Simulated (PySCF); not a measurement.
Gas-phase reaction: 3 ZrCl₂(OH)₂ + 3 HCl + O₃ ⇌ 3 ZrCl₃OH + 3 H₂O₂

Computed with PySCF and rigid-rotor harmonic-oscillator thermochemistry at 1 bar. S°(298 K) at PBE0/def2-TZVP differs from the NASA 1993 table for H₂O₂ (-8 J/mol/K); whether the harmonic model or the table's entry is off was not settled. † marks an energy on the PBE0/def2-TZVP geometry and frequencies; other levels use their own. CCSD(T) freezes the core. All species are closed-shell singlets. B3LYP is the form with VWN-RPA correlation. Zr: scalar-relativistic def2 core potential, no spin-orbit coupling. No R ln 2 is added for the mirror-image form of H₂O₂. ZrCl₂(OH)₂, ZrCl₃OH: computed as isolated molecules; such fragments, hydroxides, amides, oligomers or adducts are transient or little studied in the gas. CCSD(T) isn't extrapolated to the basis-set limit; its ΔH°(298 K) is 136.5 kJ in def2-SVP and 113.0 kJ in def2-TZVPP. The harmonic model lacks anharmonicity and excited electronic states, which grow with temperature; levels with a mode under 35 cm⁻¹ are left out. Strong static correlation: O₃. Internal rotation in H₂O₂ is treated as a harmonic vibration of one conformer, which makes the entropy rough. Soft modes under 120 cm⁻¹ make the harmonic entropy rough for ZrCl₂(OH)₂, ZrCl₃OH. Warning, large T1 diagnostic: O₃ (CCSD(T)/def2-SVP†, CCSD(T)/def2-TZVPP†).

```json
[
 {"level": "B3LYP/def2-TZVP†", "ΔE electronic, kJ": "61", "ΔH°(298 K), kJ": "103", "ΔS°(298 K), J/K": "-143", "ΔG°(2000 K), kJ": "431"},
 {"level": "BLYP/def2-TZVP†", "ΔE electronic, kJ": "98", "ΔH°(298 K), kJ": "140", "ΔS°(298 K), J/K": "-143", "ΔG°(2000 K), kJ": "469"},
 {"level": "CCSD(T)/def2-SVP†", "ΔE electronic, kJ": "95", "ΔH°(298 K), kJ": "136", "ΔS°(298 K), J/K": "-143", "ΔG°(2000 K), kJ": "465"},
 {"level": "CCSD(T)/def2-TZVPP†", "ΔE electronic, kJ": "71", "ΔH°(298 K), kJ": "113", "ΔS°(298 K), J/K": "-143", "ΔG°(2000 K), kJ": "442"},
 {"level": "HF/def2-TZVP†", "ΔE electronic, kJ": "-39", "ΔH°(298 K), kJ": "3", "ΔS°(298 K), J/K": "-143", "ΔG°(2000 K), kJ": "332"},
 {"level": "PBE/def2-SVP", "ΔE electronic, kJ": "100", "ΔH°(298 K), kJ": "136", "ΔS°(298 K), J/K": "-129", "ΔG°(2000 K), kJ": "431"},
 {"level": "PBE/def2-TZVP†", "ΔE electronic, kJ": "83", "ΔH°(298 K), kJ": "125", "ΔS°(298 K), J/K": "-143", "ΔG°(2000 K), kJ": "454"},
 {"level": "PBE0/def2-QZVP†", "ΔE electronic, kJ": "37", "ΔH°(298 K), kJ": "79", "ΔS°(298 K), J/K": "-143", "ΔG°(2000 K), kJ": "408"},
 {"level": "PBE0/def2-SVP†", "ΔE electronic, kJ": "43", "ΔH°(298 K), kJ": "85", "ΔS°(298 K), J/K": "-143", "ΔG°(2000 K), kJ": "414"},
 {"level": "r2SCAN/def2-TZVP†", "ΔE electronic, kJ": "69", "ΔH°(298 K), kJ": "110", "ΔS°(298 K), J/K": "-143", "ΔG°(2000 K), kJ": "439"},
 {"level": "ωB97X-V/def2-TZVP†", "ΔE electronic, kJ": "46", "ΔH°(298 K), kJ": "88", "ΔS°(298 K), J/K": "-143", "ΔG°(2000 K), kJ": "417"}
]
```
ΔH° is lowest at HF/def2-TZVP† and highest at BLYP/def2-TZVP†. No reference value is set beside these.
